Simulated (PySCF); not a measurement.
Vertical excitations of a molecule C₂H₅FOSi₂ from TDA-M06-2X/def2-SVPD (PySCF 2.14.0), as energy in eV (oscillator strength): 2.84 (0.001), 5.09 (0.011), 5.90 (0.006), 6.20 (0.057), 6.28 (0.021), 6.49 (0.070), 6.64 (0.092), 7.00 (0.132), 7.24 (0.022), 7.34 (0.055). Lowest triplet (TDA): 2.36 eV. Geometry: B3LYP-D3(BJ)/def2-SVP. The values are those of a single conformer.

Q: Identify the compound among the candidates.
(A) O=C1C[SiH2][Si@@H]1F
(B) O=C1[SiH2][SiH2][C@@H]1F
(C) FC1=C([SiH3])O[SiH2]1
(D) C=C1O[SiH2][Si@@H]1F

A: A, O=C1C[SiH2][Si@@H]1F
